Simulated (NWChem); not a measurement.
|  | SMILES | formula | geometry optimised at |
|---|---|---|---|
| A | F[C]Cl | CClF, singlet | PBE0/def2-SVP |
| B | [Sn]([Cl])[F] | SnClF, singlet | PBE0/def2-SVP |
| C | C=[CH][AlH][Cl] | C2H4AlCl | PBE0/def2-SVP |
| D | [TiH3][Cl] | TiH3Cl | PBE0/def2-SVP |

Problem. Rank by vertical ionisation energy (ΔSCF), lowest first, as NWChem gives it at PBE/def2-SVP; def2 core potentials past Kr. Flexible species stand in one conformer each, which need not be the lowest.

Solution. C (9.85 eV), B (10.22 eV), A (10.44 eV), D (10.88 eV)
